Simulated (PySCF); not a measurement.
Gas-phase reaction: 3 SnCl₂ + 2 H → 2 SnCl₃ + SnH₂

Energies from PySCF, thermal terms from the rigid-rotor harmonic-oscillator model, ideal gas at 1 bar. † marks an energy on the PBE0/def2-TZVP geometry and frequencies; other levels use their own. MP2 freezes the core. Open shells (unrestricted): H (multiplicity 2), SnCl₃ (multiplicity 2); the rest are closed-shell singlets. B3LYP is the form with VWN-RPA correlation. Sn: scalar-relativistic def2 core potential, no spin-orbit coupling. SnCl₃, SnH₂: computed as isolated molecules; such fragments, hydroxides, amides, oligomers or adducts are transient or little studied in the gas. MP2 isn't extrapolated to the basis-set limit.

| level | ΔH°(298 K), kJ |
|---|---|
| B3LYP/def2-TZVP† | ___ |
| BLYP/def2-TZVP† | -65 |
| M06-2X/def2-TZVP† | ___ |
| MP2/def2-SVP† | ___ |
| PBE0/def2-TZVP | -95 |
| LDA/def2-TZVP† | -136 |

Question: Some entries are withheld; supply them.

Answer: 
- B3LYP/def2-TZVP†, ΔH°(298 K), kJ: -84
- M06-2X/def2-TZVP†, ΔH°(298 K), kJ: -130
- MP2/def2-SVP†, ΔH°(298 K), kJ: -104
